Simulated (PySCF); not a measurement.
## H$_{5}$BSi$_{2}$, SMILES `B1[SiH2][SiH2]1` (charge 0, multiplicity 1)

All values below come from PBE-D3(BJ)/def2-TZVP // PBE0-D3(BJ)/def2-TZVP (PySCF).

HOMO: -5.90 eV
dipole moment: 0.88 D
HOMO–LUMO gap: 3.44 eV
LUMO: -2.46 eV
total energy: -606.4393 Ha
cost: around 26 core-seconds (rough)

Bond lengths (Å): B1–Si2 1.878, B1–Si3 1.878, B1–H4 1.190, Si2–Si3 2.630, Si2–H5 1.483, Si2–H6 1.488, Si3–H7 1.483, Si3–H8 1.488. Bond angles (°): Si2–B1–Si3 88.9, Si2–B1–H4 125.4, Si3–B1–H4 125.6, B1–Si2–Si3 45.6, B1–Si2–H5 123.8, B1–Si2–H6 126.4, Si3–Si2–H5 89.0, Si3–Si2–H6 142.8, H5–Si2–H6 109.8, B1–Si3–Si2 45.6, B1–Si3–H7 123.7, B1–Si3–H8 126.4, Si2–Si3–H7 88.9, Si2–Si3–H8 142.8, H7–Si3–H8 109.8.
Charge 0, spin multiplicity 1.
